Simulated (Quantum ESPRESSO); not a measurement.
## Quadrupole interaction in Sr2ZrSnO6 (changed cell)

```yaml
crystal:
  lattice:
    - [0.00000, 4.11133, 4.23591]
    - [4.11133, 0.00000, 4.23591]
    - [4.11133, 4.11133, 0.00000]
  atoms:
    - { symbol: Sr, position: [0.25000, 0.25000, 0.25000] }
    - { symbol: Sr, position: [0.75000, 0.75000, 0.75000] }
    - { symbol: Zr, position: [0.50000, 0.50000, 0.50000] }
    - { symbol: Sn, position: [0.00000, 0.00000, 0.00000] }
    - { symbol: O, position: [0.75121, 0.24879, 0.24879] }
    - { symbol: O, position: [0.24879, 0.75121, 0.75121] }
    - { symbol: O, position: [0.24879, 0.75121, 0.24879] }
    - { symbol: O, position: [0.75121, 0.24879, 0.75121] }
    - { symbol: O, position: [0.24946, 0.24946, 0.75054] }
    - { symbol: O, position: [0.75054, 0.75054, 0.24946] }
```
The cell was made here from a computed Materials Project entry: strained by +2 % along the cube axis and by -1 % across it, atoms relaxed (PBE without dispersion, pw.x of a modified build of Quantum ESPRESSO, symmetry kept). The parent is Sr2ZrSnO6 in Fm-3m; whether this form has been observed was not checked. Stability against distortions was not tested. The run has no spin polarisation.

Principal values are ordered |Vxx| ≤ |Vyy| ≤ |Vzz|, η = (Vxx − Vyy)/Vzz, and C_Q = eQVzz/h is given by its size. Cores are frozen. Against all-electron runs on small test molecules, this scheme's |Vzz| missed by −2 to +6 % on O. Sr, Zr, Sn had no test against all-electron runs. Spin–orbit coupling is left out, a limit on Sn. The structure is static (0 K, no zero-point motion).

Quadrupole moments taken as inputs (sizes, barn, from the tables of PySCF and pymatgen): ⁸⁷Sr 0.305, ⁹¹Zr 0.176, ¹⁷O 0.0256.

**Question.** What do the calculations give at each independent site (field gradients by PBE PAW (JTH datasets; density from pw.x of Quantum ESPRESSO, gradients reconstructed from it by a script), 22.5 Ha, k-mesh 5×5×5 through Γ)?

**Answer.** 
| site | site symmetry | Vzz (10²¹ V/m²) | η_Q | ∣C_Q∣ (MHz) |
|---|---|---|---|---|
| Sr (atoms 1, 2) | -4m2 | 0.44 | 0.00 | 3.27 (⁸⁷Sr) |
| Zr (atom 3) | 4/mmm | 4.57 | 0.00 | 19.4 (⁹¹Zr) |
| Sn (atom 4) | 4/mmm | 5.61 | 0.00 | – |
| O1 (atoms 5, 6, 7, 8) | m2m | 3.95 | 0.20 | 2.44 (¹⁷O) |
| O2 (atoms 9, 10) | 4mm | 4.04 | 0.00 | 2.50 (¹⁷O) |
